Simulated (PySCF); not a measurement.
Gas-phase reaction: 2 BI3 + 3 F2 → 3 I2 + 2 BF3

Energies from PySCF, thermal terms from the rigid-rotor harmonic-oscillator model, ideal gas at 1 bar. † marks an energy on the PBE0/def2-TZVP geometry and frequencies; other levels use their own. All species are closed-shell singlets. I: scalar-relativistic def2 core potential, no spin-orbit coupling.

PBE/def2-SVP gives ΔH°(298 K) = -2003 kJ.

**Question.** What do HF/def2-TZVP†, PBE0/def2-QZVP†, ωB97X-V/def2-TZVP† give?

**Answer.** HF/def2-TZVP†: -2377 kJ; PBE0/def2-QZVP†: -2109 kJ; ωB97X-V/def2-TZVP†: -2089 kJ. For scale, ΔH°(298 K) is -2003 kJ at this level, -2114 kJ at ωB97M-V/def2-TZVP†, and runs from -2377 to -1679 kJ over the 18 levels computed († marks an energy on the PBE0/def2-TZVP geometry).
